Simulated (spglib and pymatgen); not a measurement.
Film: GaNi2, P6₃/mmc (No. 194), a = b = 3.9941 Å, c = 4.9638 Å, α = β = 90.00°, γ = 120.00°.

Substrate: Si, Fd-3m, origin choice 1 (No. 227), a = b = c = 5.4437 Å, α = β = γ = 90.00°; face (001).

Task: How well do low-index faces of GaNi2 match Si (001)? Give a small common cell within about 3 % in length and 1 % in angle.

Result: Several could match; the one computed here: lattice matching after Zur and McGill, cells up to 250 Å², about 3 % in length and 1 % in angle, strain as put on the film; geometry alone, chemistry at the interface ignored.

```json
[
 {"film face": "(001)", "film meshes": "none", "substrate meshes": "–", "area (Å²)": "–", "side 1 (Å)": "–", "side 2 (Å)": "–", "angle (°)": "–", "strain 1 (%)": "–", "strain 2 (%)": "–"},
 {"film face": "(100)", "film meshes": "none", "substrate meshes": "–", "area (Å²)": "–", "side 1 (Å)": "–", "side 2 (Å)": "–", "angle (°)": "–", "strain 1 (%)": "–", "strain 2 (%)": "–"},
 {"film face": "(110)", "film meshes": "7", "substrate meshes": "16", "area (Å²)": "237.1", "side 1 (Å)": "8.61", "side 2 (Å)": "27.76", "angle (°)": "82.9", "strain 1 (%)": "+1.1", "strain 2 (%)": "-2.3"},
 {"film face": "(101)", "film meshes": "3", "substrate meshes": "5", "area (Å²)": "74.1", "side 1 (Å)": "8.61", "side 2 (Å)": "8.61", "angle (°)": "90.0", "strain 1 (%)": "+1.1", "strain 2 (%)": "+1.1"}
]
```

Si: The structure is the DFT-relaxed one (GGA, GGA+U or r2SCAN) of Materials Project entry mp-149.

Structure: Materials Project mp-570904, relaxed with DFT. Worked out with spglib and pymatgen to 0.01 Å.
